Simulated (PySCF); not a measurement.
Method: PySCF with B3LYP-D3(BJ)/def2-TZVP // B3LYP-D3(BJ)/def2-SVP. All species are isolated molecules in the gas phase. One relaxed conformer stands for a flexible species; it need not be the lowest. B3LYP has the VWN-RPA correlation part, as in Gaussian. Delta-SCF ions had no search for a lower state. Excitations are Tamm–Dancoff values on a coarser integration grid. The basis has no diffuse functions, so Rydberg states are missing or too high.

Reference species (SMILES): `C[N](C)[SnH2][N](C)C` (C–N–Sn–N torsion -155°, N–Sn–N–C torsion -155°) (neutral, multiplicity 1).

| Quantity | Result |
|---|---|
| T1 excitation (TDA) | 4.10 eV |
| vertical ionisation energy (Delta-SCF) | 7.38 eV |
| HOMO | -5.64 eV |
| S1 excitation (TDA) | 4.60 eV |

Changed species: `C[N](C)[SnH3]` (3 of 4 N(CH3)2 replaced by H; the reference has 2 of 4 N(CH3)2 replaced by H).

Task: Give the shifts of the T1 excitation (TDA), vertical ionisation energy (Delta-SCF), HOMO and S1 excitation (TDA).

Result: the T1 excitation (TDA) drops by 0.12 eV, to 3.98 eV; the vertical ionisation energy (Delta-SCF) rises by 0.49 eV, to 7.87 eV; the HOMO decreases by 0.15 eV, to -5.79 eV; the S1 excitation (TDA) falls by 0.12 eV, to 4.48 eV.
